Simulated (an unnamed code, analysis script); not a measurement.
# Collinear and non-collinear states of CrSBr

Wanted: the lowest arrangement of moments that fits this cell of CrSBr.

Program: the unnamed code. Level of theory: PBE with U = 3.5 eV on Cr d, PAW set soft_2. Results are calculated unless marked as measured.

The experiments to compare with:

“Dynamic Magnetic Crossover at the Origin of the Hidden-Order in van der Waals Antiferromagnet CrSBr” (2022, arxiv:2203.11785) reports for CrSBr, orthorhombic FeOCl-type, by neutron powder diffraction, Rietveld (ground CVT-grown single crystals, 1.8 K): moment (ordered moment per Cr) 3.09 ± 0.01 μB.

## 1. The structure

The structure is orthorhombic, space group Pmmn (No. 59). Conventional cell: a = 3.540 Å, b = 4.755 Å, c = 8.394 Å, α = 90.00°, β = 90.00°, γ = 90.00°. Nearest to Cr lie 4 S at 2.39 to 2.42 Å and 2 Br at 2.51 Å. S has 4 Cr at 2.39 to 2.42 Å nearest. Nearest to Br lie 2 Cr at 2.51 Å. Farther neighbours and most contacts between anions are not listed.

The cell comes from the Materials Project, a database of computed structures, and the real compound, where it exists, may take another one.

The cell of this run holds 12 atoms, 4 of them with a starting moment; values «a cell» refer to the cell of the run in question.

## 2. Two spin channels first

A collinear run comes first: it shows whether moments survive, and how large they are.

File input.yaml:

```yaml
crystal:
  lattice:
    - [-3.54045614, -4.75547185, 0.0]
    - [-3.54045614, 4.75547185, 0.0]
    - [0.0, 0.0, -8.39404235]
  atoms:
    - { symbol: Cr, position: [0.25, 0.25, 0.1212566], spin: 3.0 }
    - { symbol: Cr, position: [0.75, 0.75, 0.1212566], spin: 3.0 }
    - { symbol: Cr, position: [0.25, 0.75, 0.8787434], spin: 3.0 }
    - { symbol: Cr, position: [0.75, 0.25, 0.8787434], spin: 3.0 }
    - { symbol: S, position: [0.0, 0.5, 0.07049857] }
    - { symbol: S, position: [0.5, 0.0, 0.07049857] }
    - { symbol: S, position: [0.5, 0.5, 0.92950143] }
    - { symbol: S, position: [0.0, 0.0, 0.92950143] }
    - { symbol: Br, position: [0.5, 0.5, 0.33404214] }
    - { symbol: Br, position: [0.0, 0.0, 0.33404214] }
    - { symbol: Br, position: [0.0, 0.5, 0.66595786] }
    - { symbol: Br, position: [0.5, 0.0, 0.66595786] }
magnetization:
  spin_polarized: true
kpoints:
  mp_grid: { grid: [4, 4, 4] }
hamiltonian:
  xc: pbe
  hubbard: { sites: [{ species: Cr, l: d, u_eff: 3.5 }] }
scf:
  occupations: { method: fermi_dirac, width: 0.05 }
  max_iter: 120
  convergence: { dr2_threshold: 1.0e-08 }
output:
  write_density: true
  write_potential: true
  elf: true
  volumetric_format: npy
```

Command:

```sh
$ dft run input.yaml --threads 2 --pin off --max-ram 4096MiB --backend cpu --events-out ev --progress --plain --runs-dir out
```

Numbers of over 12 decimals in the logs are rounded to 6 here.

Log:

```text
Cr: projections on atomic orbitals take those of the free atom [Ne] 3s2 3p6 3d5 4s1, of charge +0.00 (hamiltonian.pseudopotentials.projection_atoms); the dataset's partial waves leave at most 7.0e-7 of an orbital's norm unspanned inside its sphere
S: projections on atomic orbitals take those of the free atom [Ne] 3s2 3p4, of charge +0.00 (hamiltonian.pseudopotentials.projection_atoms); the dataset's partial waves leave at most 1.6e-7 of an orbital's norm unspanned inside its sphere
Br: projections on atomic orbitals take those of the free atom [Ar 3d10] 4s2 4p5, of charge +0.00 (hamiltonian.pseudopotentials.projection_atoms); the dataset's partial waves leave at most 2.8e-6 of an orbital's norm unspanned inside its sphere
Engine: dft, aarch64-unknown-linux-gnu
Pseudopotentials: kind: paw
Pseudopotential: Cr, paw, valence charge 14, recommended cutoff 420 eV (normal), Cr.paw
Pseudopotential: S, paw, valence charge 6, recommended cutoff 420 eV (normal), S.paw
Pseudopotential: Br, paw, valence charge 7, recommended cutoff 420 eV (normal), Br.paw
Functional definition: PBE
  parameter kappa = 0.804
  parameter beta = 0.066725
  exchange = pbe_x(kappa = kappa, mu = beta*pi^2/3)
  correlation = pbe_c(beta = beta)
Crystal: 12 atoms, lattice volume = 282.653 Å³
Basis set: ecut = 420 eV, 5493 PW (Γ)
Bands: 72, of which v1, the nominal top of the filled ones, is band 54 counted from 1 (53 counted from 0)
Symmetry: 16 space group operations
Space group: Pmmn (ITA 59), of the structure as read, at distance tolerance 6.6e-5 Å
Magnetic group: BNS 59.405 (UNI 503), of the structure as read, at distance tolerance 6.6e-5 Å
k-points: 21 of 64
Non-local potential: Cr, projectors of the file, l = 0: 3, l = 1: 2, l = 2: 3, l = 3: 1
Non-local potential: S, projectors of the file, l = 0: 2, l = 1: 2, l = 2: 2
Non-local potential: Br, projectors of the file, l = 0: 2, l = 1: 2, l = 2: 2
PAW form: soft (Blöchl's): semilocal exchange-correlation on the pseudo side does not see the compensation charge
PAW one-centre angular grid: Cr, 590 points (default); XC on 64 Gauss nodes
PAW one-centre angular grid: S, 110 points (default); XC on 64 Gauss nodes
PAW one-centre angular grid: Br, 110 points (default); XC on 64 Gauss nodes
Initial density: superposition of atomic densities (chi_scale 0.1, normalization cell, long waves kept (reshape's long-wave potential 0.92 eV rms))
Starting moments: Σ|m| = 12 μB on 4 of 12 sites
Initial wavefunctions: pseudopotential atomic-orbital guess
Functional: x = pbe(κ = 0.804, μ = 0.219515), c = pbe(β = 0.066725)
SCF iter   1: F=—  HF=-28264.304859 eV  |F-HF|=—  |Δ(HF+E_count)|=         —  Δρ=7.20e-2 (↑7.20e-2 ↓3.70e-2)  dr2=1.57e2  dr2_m=1.70e0  M=12.033 μB ∫|m|=17.487 μB  β_m=1.00  ethr=3.10e-3  ⟨swp⟩=10.9  Hψ=14742  notcnv=0  defer=1
preconditioner: auto → Kerker (q_TF=auto, 2.324 Å⁻¹)  [metal: Δε(μ)=0.050 eV  Ē_g=8.191 eV  σ=0.050 eV  W_gap=0.23  n_scr=62 (ndim 8)  ℏωp=19.3 eV  f_vac=0.090  D(μ)=4.44/eV (n_scr^D=22)]
spin=Collinear: Kerker preconditioning applied to the charge; magnetization (m = ρ↑ − ρ↓) channel mixes plain (no charge-response kernel on spin).
SCF iter   2: F=—  HF=-28256.925869 eV  |F-HF|=—  |Δ(HF+E_count)|=    7.38e0  Δρ=2.97e-2 (↑2.97e-2 ↓2.34e-2)  dr2=3.78e1  dr2_m=2.82e-1  M=12.000 μB ∫|m|=16.782 μB  β_m=1.00  ethr=3.10e-3  ⟨swp⟩=3.4  Hψ=6662  notcnv=0  defer=238
SCF iter   3: F=—  HF=-28254.713688 eV  |F-HF|=—  |Δ(HF+E_count)|=    2.21e0  Δρ=1.53e-2 (↑1.32e-2 ↓1.53e-2)  dr2=1.70e1  dr2_m=5.93e-2  M=12.000 μB ∫|m|=16.736 μB  β_m=1.00  ethr=3.10e-3  ⟨swp⟩=3.4  Hψ=5961  notcnv=0  defer=267
SCF iter   4: F=—  HF=-28253.086017 eV  |F-HF|=—  |Δ(HF+E_count)|=    1.63e0  Δρ=1.31e-2 (↑1.31e-2 ↓7.98e-3)  dr2=4.26e0  dr2_m=6.60e-2  M=12.000 μB ∫|m|=16.585 μB  β_m=1.00  ethr=3.10e-3  ⟨swp⟩=3.0  Hψ=5008  notcnv=0  defer=298
SCF iter   5: F=—  HF=-28252.742937 eV  |F-HF|=—  |Δ(HF+E_count)|=   3.43e-1  Δρ=2.10e-2 (↑2.10e-2 ↓6.35e-3)  dr2=2.13e0  dr2_m=1.82e-1  M=12.000 μB ∫|m|=15.677 μB  β_m=0.30  ethr=3.10e-3  ⟨swp⟩=2.9  Hψ=5484  notcnv=0  defer=297
SCF iter   6: F=—  HF=-28252.630453 eV  |F-HF|=—  |Δ(HF+E_count)|=   1.12e-1  Δρ=7.09e-3 (↑7.09e-3 ↓4.92e-3)  dr2=4.35e-1  dr2_m=2.45e-2  M=12.000 μB ∫|m|=15.868 μB  β_m=1.00  ethr=1.97e-3  ⟨swp⟩=2.2  Hψ=4224  notcnv=0  defer=297
SCF iter   7: F=—  HF=-28252.850296 eV  |F-HF|=—  |Δ(HF+E_count)|=   2.20e-1  Δρ=4.81e-3 (↑4.81e-3 ↓2.66e-3)  dr2=3.22e-1  dr2_m=4.99e-3  M=12.000 μB ∫|m|=15.914 μB  β_m=1.00  ethr=4.02e-4  ⟨swp⟩=3.3  Hψ=5278  notcnv=0  defer=297
SCF iter   8: F=—  HF=-28252.899054 eV  |F-HF|=—  |Δ(HF+E_count)|=   4.88e-2  Δρ=2.10e-3 (↑1.64e-3 ↓2.10e-3)  dr2=6.41e-2  dr2_m=2.40e-3  M=12.000 μB ∫|m|=15.726 μB  β_m=0.30  ethr=2.98e-4  ⟨swp⟩=2.5  Hψ=3725  notcnv=0  defer=277
SCF iter   9: F=—  HF=-28252.963276 eV  |F-HF|=—  |Δ(HF+E_count)|=   6.42e-2  Δρ=2.06e-3 (↑2.06e-3 ↓1.22e-3)  dr2=1.25e-2  dr2_m=5.59e-3  M=12.000 μB ∫|m|=15.605 μB  β_m=0.30  ethr=5.94e-5  ⟨swp⟩=2.2  Hψ=4484  notcnv=0  defer=277
SCF iter  10: F=—  HF=-28252.996041 eV  |F-HF|=—  |Δ(HF+E_count)|=   3.28e-2  Δρ=2.52e-3 (↑2.52e-3 ↓8.78e-4)  dr2=1.37e-2  dr2_m=6.76e-3  M=12.000 μB ∫|m|=15.512 μB  β_m=0.30  ethr=1.15e-5  ⟨swp⟩=2.0  Hψ=3591  notcnv=0  defer=277
[...]
SCF iter  15: F=—  HF=-28253.045631 eV  |F-HF|=—  |Δ(HF+E_count)|=   3.66e-3  Δρ=1.05e-3 (↑1.05e-3 ↓7.95e-4)  dr2=2.62e-4  dr2_m=2.21e-3  M=12.000 μB ∫|m|=15.274 μB  β_m=0.30  ethr=1.96e-8  ⟨swp⟩=3.0  Hψ=5775  notcnv=0  defer=277
Mixer restart at iter 15: flushing history
spin-set hold released at iteration 15 (site moments' squared step at or under half its running peak, from the soft ceiling on): the magnetisation degrees of freedom join the quasi-Newton model from the next iteration; the mixer history was flushed
SCF iter  16: F=—  HF=-28253.048243 eV  |F-HF|=—  |Δ(HF+E_count)|=   2.61e-3  Δρ=9.72e-4 (↑9.72e-4 ↓6.96e-4)  dr2=3.13e-4  dr2_m=1.80e-3  M=12.000 μB ∫|m|=15.240 μB  β_m=0.35  ethr=1.96e-8  ⟨swp⟩=2.7  Hψ=5397  notcnv=0  defer=274
SCF iter  17: F=—  HF=-28253.053510 eV  |F-HF|=—  |Δ(HF+E_count)|=   5.27e-3  Δρ=4.10e-4 (↑4.10e-4 ↓4.09e-4)  dr2=2.81e-5  dr2_m=4.22e-4  M=12.000 μB ∫|m|=15.130 μB  β_m=0.61  ethr=1.96e-8  ⟨swp⟩=3.6  Hψ=6953  notcnv=0  defer=274
SCF iter  18: F=—  HF=-28253.054731 eV  |F-HF|=—  |Δ(HF+E_count)|=   1.22e-3  Δρ=1.87e-4 (↑1.87e-4 ↓8.11e-5)  dr2=5.45e-5  dr2_m=4.35e-5  M=12.000 μB ∫|m|=15.045 μB  β_m=0.65  ethr=1.96e-8  ⟨swp⟩=3.0  Hψ=6309  notcnv=0  defer=274
SCF iter  19: F=—  HF=-28253.054763 eV  |F-HF|=—  |Δ(HF+E_count)|=   3.21e-5  Δρ=5.18e-5 (↑5.18e-5 ↓4.20e-5)  dr2=2.67e-5  dr2_m=5.86e-7  M=12.000 μB ∫|m|=15.032 μB  β_m=0.74  ethr=1.96e-8  ⟨swp⟩=2.5  Hψ=5242  notcnv=0  defer=274
SCF iter  20: F=—  HF=-28253.054763 eV  |F-HF|=—  |Δ(HF+E_count)|=   5.38e-7  Δρ=1.67e-5 (↑1.67e-5 ↓1.36e-5)  dr2=2.75e-6  dr2_m=9.69e-8  M=12.000 μB ∫|m|=15.032 μB  β_m=0.84  ethr=1.96e-8  ⟨swp⟩=2.0  Hψ=3764  notcnv=0  defer=274
SCF iter  21: F=—  HF=-28253.054763 eV  |F-HF|=—  |Δ(HF+E_count)|=   1.68e-7  Δρ=5.75e-6 (↑5.75e-6 ↓2.59e-6)  dr2=2.19e-7  dr2_m=2.21e-8  M=12.000 μB ∫|m|=15.031 μB  β_m=0.92  ethr=2.55e-9  ⟨swp⟩=2.2  Hψ=4490  notcnv=0  defer=274
SCF iter  22: F=—  HF=-28253.054764 eV  |F-HF|=—  |Δ(HF+E_count)|=   1.43e-7  Δρ=1.22e-6 (↑1.22e-6 ↓1.21e-6)  dr2=3.49e-8  dr2_m=8.53e-10  M=12.000 μB ∫|m|=15.031 μB  β_m=0.96  ethr=2.03e-10  ⟨swp⟩=2.0  Hψ=4086  notcnv=0  defer=274
SCF iter  23: F=-28253.054764 eV  HF=-28253.054764 eV  |F-HF|=2.03e-9  |Δ(HF+E_count)|=   2.58e-8  Δρ=6.89e-7 (↑6.89e-7 ↓4.75e-7)  dr2=6.00e-9  dr2_m=7.09e-11  M=12.000 μB ∫|m|=15.031 μB  ethr=9.26e-12  ⟨swp⟩=13.1  Hψ=13227  notcnv=0
SCF 1 converged in 23 iterations: F = -28253.054764 eV  dr2 = 6.00e-9
  greatest PAW one-centre occupation: 1.000 electrons in one spin orbital (limit 2), on the Cr atom at site 3 (counted from 0), in its partial waves of l = 0
SCF converged after 23 iterations
Magnetization: 12.0000 μB (60.0000 up, 48.0000 down)
Absolute magnetization: 15.0236 μB (∫|ρ↑−ρ↓|, with the PAW one-centre terms)
Spin contamination: 0.6347 ħ² per cell (⟨S²⟩ above its minimum at these occupations)
Per-site moments (μB) at R_I (Å): [(2.942160, 0.986946), (2.942160, 0.986946), (2.942160, 0.986946), (2.942160, 0.986946), (-0.221271, 0.986946), (-0.221271, 0.986946), (-0.221271, 0.986946), (-0.221271, 0.986946), (-0.066857, 1.037335), (-0.066857, 1.037335), (-0.066857, 1.037335), (-0.066857, 1.037335)]
Free energy (F): -28253.054764 eV
Harris-Foulkes:  -28253.054764 eV  (|F-HF|=2.03e-9)
Internal energy: -28253.054604 eV  (E = F + TS)
E sigma→0 (E₀):  -28253.054684 eV
Entropy (-TS):   -0.000160 eV (-0.013 meV/atom)
Fermi energy:    5.399407 eV
--- Per-component energies (eV) ---
  E_band       = -1401.036338
  E_kinetic    = 2325.558049
  E_local      = -13649.391010  (includes V_loc(G=0)·N_el)
  E_nonlocal   = 722.402488
  E_hartree    = 5860.117293
  E_xc         = -2000.624060
  E_vxc        = -1470.276945  (∫ρ·V_xc dr)
  E_hubbard    = 7.590710  (on-site DFT+U / exact-exchange correction)
  E_vhub       = -17.433820  (the Hubbard potential's part of the band-sum identity)
  E_paw        = -16176.208476  (= ΣΔE_a)
  E_vpaw       = -1032.127293  (= ΣTr[D̂ρ^β])
  E_aug_tail   = 0.001504  (compensation charges beyond the density's cutoff)
  E_ewald      = -5342.501103
  E_smearing   = -0.000160  (= −TS)
  E_closure    = 0.000000  (closes the sum)
  Σ components = -28253.054764   (vs F -28253.054764, Δ=0.00e0)
--- Band table (eV; the first three rows and the last of 42) ---
  k-point 0 ↑: bands = [... 50 lower, 3.3135, 3.3135, 3.4832, 3.7806, 4.1488, 4.1488, 4.4405, 4.6358, ... 14 higher]
  k-point 1 ↑: bands = [... 50 lower, 3.3160, 3.3160, 3.5271, 3.6830, 4.1393, 4.1393, 4.2609, 4.7554, ... 14 higher]
  k-point 2 ↑: bands = [... 50 lower, 3.3185, 3.3185, 3.5726, 3.5937, 4.0261, 4.1289, 4.1289, 4.8423, ... 14 higher]
  k-point 20 ↓: bands = [... 50 lower, 8.1658, 8.1658, 8.2781, 8.2781, 8.6858, 8.6858, 9.0523, 9.0523, ... 14 higher]
Occupation matrices written to <dir>
```

Elapsed: 63 s, on 2 threads of Arm Neoverse V2, shared host; peak memory 1.1 GiB; 2 min of CPU time.

Spin moment in the atom's sphere by atom:

```csv
atom,spin moment in the atom's sphere (μB)
Cr1,2.94
Cr2,2.94
Cr3,2.94
Cr4,2.94
S5,-0.22
S6,-0.22
S7,-0.22
S8,-0.22
Br9,-0.07
Br10,-0.07
Br11,-0.07
Br12,-0.07
```

Tables count atoms from 1; parts of the log count from 0.

The run ends ferromagnetic on the main sites, with smaller opposed moments on others, with a net moment of 12 μB a cell. Only this order was typed.

Spin density in the ac plane at fractional y = 0.000, with atoms of S and Br within 0.2 Å of it.

Ten even steps from '0' (-0.078 e/Å³) to '9' (0.031 e/Å³), each cell a mean:
```
2026775324677401
7126898667897514
2247999878998632
3467898777898754
5677876545777766
6777765324677776
7777766556677777
7777777777777777
7777776556777777
7777776556677777
6677776666777776
6667777777777766
5667777777777765
5677777777777776
7767777777777767
3467777777777654
3467776666777764
6788876545678876
7899864223579987
7899852352369987
4678740361268875
0256752000367631
```
Columns run along a (5.9 Å), rows up along c (8.4 Å). Atoms in or near the plane, at fractional coordinates: S at (0.50, 0.07), S at (0.00, 0.93), Br at (0.00, 0.33), Br at (0.50, 0.67).

Valence density in the ac plane at fractional y = 0.000, with atoms of S and Br within 0.2 Å of it. It is the smooth field of the valence electrons, not physical close to the nuclei.

Ten even steps from '_' (0.0 e/Å³) to '@' (1.1 e/Å³), each cell a mean:
```
**@@**::..::--****++::....==%%%%
::@@##::......::::::......==@@**
@@@@++::..__..........__..--##@@
**++::..__....::::....__....--**
::....____..--++++==::..____....
________..--##@@@@%%++::________
________..==@@**==@@##::________
________..==@@**--@@##::________
__________--##@@@@@@++..________
__________..--++**==::__________
______________......____________
--::..______________________..--
@@##--..__________________::++%%
**@@##::________________..==@@%%
::%%%%::________________..++@@++
##@@**::________________..==%%%%
%%**--..________..________::++##
--::....__..::--==--..____..::--
......__..::++%%@@##==....__....
..........==@@%%++@@**::........
==--::....==@@**::@@##::....::--
@@##==....--##@@@@@@++::..::++%%
```
Columns run along a (5.9 Å), rows up along c (8.4 Å). Atoms in or near the plane, at fractional coordinates: S at (0.50, 0.07), S at (0.00, 0.93), Br at (0.00, 0.33), Br at (0.50, 0.67).

ELF in the ac plane at fractional y = 0.000, with atoms of S and Br within 0.2 Å of it. It is the smooth field of the valence electrons, not physical close to the nuclei.

Values, 22 rows by 16 columns, each cell a mean:
```
0.24 0.63 0.78 0.47 0.18 0.36 0.68 0.80 0.81 0.77 0.55 0.22 0.26 0.66 0.78 0.42
0.06 0.57 0.82 0.58 0.19 0.16 0.32 0.47 0.50 0.41 0.24 0.14 0.34 0.75 0.79 0.26
0.61 0.82 0.84 0.55 0.17 0.10 0.13 0.17 0.18 0.15 0.11 0.11 0.32 0.74 0.86 0.72
0.86 0.86 0.73 0.36 0.13 0.16 0.29 0.39 0.40 0.35 0.23 0.13 0.19 0.55 0.82 0.86
0.74 0.66 0.39 0.14 0.17 0.44 0.67 0.74 0.75 0.73 0.59 0.30 0.12 0.23 0.54 0.72
0.36 0.24 0.09 0.09 0.37 0.73 0.83 0.66 0.54 0.77 0.81 0.59 0.20 0.07 0.15 0.31
0.05 0.03 0.03 0.17 0.58 0.83 0.77 0.17 0.05 0.46 0.85 0.75 0.38 0.07 0.02 0.04
0.00 0.00 0.02 0.23 0.65 0.86 0.77 0.15 0.04 0.44 0.87 0.79 0.47 0.09 0.01 0.00
0.01 0.01 0.01 0.15 0.56 0.83 0.88 0.66 0.52 0.80 0.88 0.74 0.36 0.05 0.01 0.01
0.16 0.09 0.03 0.04 0.28 0.67 0.84 0.88 0.88 0.87 0.79 0.51 0.12 0.02 0.05 0.13
0.61 0.50 0.23 0.04 0.05 0.27 0.61 0.74 0.76 0.70 0.47 0.13 0.03 0.10 0.37 0.57
0.85 0.82 0.68 0.32 0.05 0.03 0.14 0.32 0.36 0.24 0.07 0.02 0.13 0.51 0.77 0.84
0.81 0.88 0.85 0.66 0.25 0.03 0.01 0.03 0.04 0.02 0.01 0.09 0.45 0.78 0.88 0.85
0.17 0.61 0.88 0.78 0.44 0.08 0.01 0.00 0.00 0.00 0.02 0.21 0.64 0.85 0.83 0.34
0.01 0.38 0.86 0.78 0.44 0.08 0.01 0.01 0.01 0.01 0.03 0.21 0.63 0.85 0.74 0.09
0.25 0.64 0.84 0.69 0.29 0.06 0.06 0.14 0.17 0.10 0.04 0.12 0.48 0.80 0.82 0.41
0.75 0.80 0.73 0.44 0.14 0.12 0.34 0.54 0.59 0.47 0.22 0.10 0.25 0.60 0.78 0.78
0.60 0.55 0.39 0.18 0.14 0.40 0.72 0.83 0.84 0.80 0.60 0.24 0.13 0.27 0.48 0.59
0.22 0.19 0.13 0.11 0.26 0.68 0.86 0.84 0.80 0.86 0.82 0.48 0.15 0.11 0.16 0.21
0.29 0.24 0.15 0.12 0.34 0.76 0.83 0.47 0.26 0.69 0.84 0.59 0.19 0.12 0.19 0.27
0.72 0.64 0.40 0.17 0.30 0.71 0.76 0.25 0.06 0.54 0.80 0.53 0.18 0.25 0.53 0.69
0.79 0.81 0.67 0.30 0.22 0.58 0.79 0.68 0.59 0.76 0.74 0.39 0.19 0.48 0.77 0.81
```
Columns run along a (5.9 Å), rows up along c (8.4 Å). Atoms in or near the plane, at fractional coordinates: S at (0.50, 0.07), S at (0.00, 0.93), Br at (0.00, 0.33), Br at (0.50, 0.67).

The runs on spinors take the mesh 4×4×3.

Signs and angles in the names of the patterns follow the order of the magnetic atoms in the input, which need not be their order in space.

In the spinor runs that follow the search for lower states is off.

(Continued in part 2 of 2.)

[Logs and program files are shortened in this print: banners, set-up blocks, solver, clock and traceback lines can be left out without a mark of their own.]

[Logs are printed without paths, hosts, clocks, repeated set-up lines and the standing remarks that a program may print on its own settings, such as how far it seeks lower states.]

[Hosts, paths, dates, database ids (printed as entryN), source tags and the programs' standing remarks are cut or masked in the printed files.]
